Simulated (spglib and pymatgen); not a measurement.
**Zr2ZnAg2F14: one structure**

```cif
data_Ag4F28Zn2Zr4
_chemical_formula_sum 'Zr4 Zn2 Ag4 F28'
_space_group_name_H-M_alt 'C2/m'
_space_group_IT_number 12
_space_group_name_Hall '-C 2y'
_cell_length_a 8.98702
_cell_length_b 6.71849
_cell_length_c 9.43057
_cell_angle_alpha 90.000
_cell_angle_beta 90.942
_cell_angle_gamma 90.000
loop_
_atom_site_label
_atom_site_type_symbol
_atom_site_symmetry_multiplicity
_atom_site_Wyckoff_symbol
_atom_site_fract_x
_atom_site_fract_y
_atom_site_fract_z
_atom_site_occupancy
Zr1 Zr 4 i 0.11570 0.00000 0.19820 1
Zn1 Zn 2 b 0.00000 0.50000 0.00000 1
Ag1 Ag 4 i 0.30750 0.00000 0.61560 1
F1 F 2 a 0.00000 0.00000 0.00000 1
F2 F 8 j 0.11410 0.29380 0.12400 1
F3 F 4 i 0.33500 0.00000 0.14460 1
F4 F 4 i 0.09490 0.00000 0.72340 1
F5 F 8 j 0.17820 0.18200 0.37460 1
F6 F 2 d 0.00000 0.50000 0.50000 1
```

Q: List the strongest reflections for Cu Kα radiation (λ = 1.54184 Å).

A: Simulated powder pattern, Cu Kα, λ = 1.54184 Å (kinematic, ideal powder, no thermal factors, no anomalous dispersion; the 30 strongest lines at most, above 1 %, up to 2θ = 90°):

```csv
2θ (°),d (Å),I/Imax (%),hkl
21.77,4.082,86,(-2 0 1)
25.24,3.529,100,(112)
26.53,3.359,41,(020)
32.86,2.726,22,(-1 1 3)
34.27,2.617,18,(311)
34.58,2.594,15,(-2 2 1)
42.00,2.151,3.5,(114)
43.65,2.073,14,(204)
44.38,2.041,19,(-4 0 2)
46.06,1.971,31,(132)
48.26,1.886,5.9,(005)
50.31,1.814,7.0,(403)
50.74,1.799,15,(-3 1 4)
51.00,1.791,11,(-1 3 3)
51.82,1.764,14,(224)
51.99,1.759,12,(331)
52.46,1.744,13,(-4 2 2)
52.72,1.736,11,(510)
54.64,1.680,8.4,(040)
55.91,1.644,8.0,(025)
57.77,1.596,5.1,(423)
59.51,1.553,6.3,(-2 4 1)
62.27,1.491,3.7,(-2 0 6)
65.03,1.434,8.5,(-3 3 4)+(-6 0 2)
65.73,1.421,4.8,(602)+(334)
66.74,1.402,8.5,(530)
68.90,1.363,6.2,(-2 2 6)
69.41,1.354,4.0,(316)
72.41,1.305,4.8,(244)
72.94,1.297,5.7,(-4 4 2)
```

Coordinates from mp-977584 of the Materials Project (computed, not measured). Worked out with spglib and pymatgen to 0.01 Å.
